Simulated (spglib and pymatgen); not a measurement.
This cell was written in a non-standard basis with a shifted origin.

```xyz
20
Lattice="10.8974 0.0000 -7.8941 -5.4284 0.0000 7.8941 -5.4690 -5.7827 0.0000" Properties=species:S:1:pos:R:3 pbc="T T T"
Mn     5.8872    -3.4923    -5.8714
Mn     3.1730    -0.6009    -1.9243
O     -2.8847    -0.8531     3.8967
O     -0.1705    -3.2402    -0.0504
O      7.6314    -2.2730    -6.3704
O      1.4288    -5.1643    -1.4253
O      4.9172    -1.8203    -2.4234
O      4.1430    -4.7116    -5.3723
O      2.0419    -2.4273    -1.4977
O     -3.8791    -5.3187     1.5960
O     -4.3809    -3.7444     4.0958
O     -6.5933    -4.5573     5.5431
O     -0.6723    -1.6659     2.4494
O      3.8024    -0.3488     0.1487
Sm    -2.3850    -3.8670     0.0328
Sm     5.7982    -0.2263    -3.9142
Sm     3.2620    -3.1176    -3.8815
Sm     0.5478    -0.9756     0.0655
Ti     0.4385    -3.4923    -1.9243
Ti     8.6217    -0.6009    -5.8714
```

Question: Reduce this cell to its standard setting and name the space group.

Answer: Monoclinic, point group 2/m, Pearson symbol mP20; the primitive cell holds 20 atoms. Sites, in one of the equivalent choices of origin:

Space group P2₁/c (No. 14); a = 5.4690 Å, b = 5.7827 Å, c = 9.5804 Å, α = γ = 90.00°, β = 124.51°

```tsv
atom	site	symmetry	x	y	z
Sm	4e	1	0.2702	0.0648	0.2521
Ti	2c	-1	0.0000	0.0000	0.5000
Mn	2b	-1	0.5000	0.5000	0.5000
O	4e	1	0.1243	0.4564	0.2374
O	4e	1	0.3468	0.3158	0.0540
O	4e	1	0.2438	0.7891	0.0632
```

Structure: Materials Project mp-18794, relaxed with DFT. (spglib and pymatgen; tolerance 0.01 Å.)
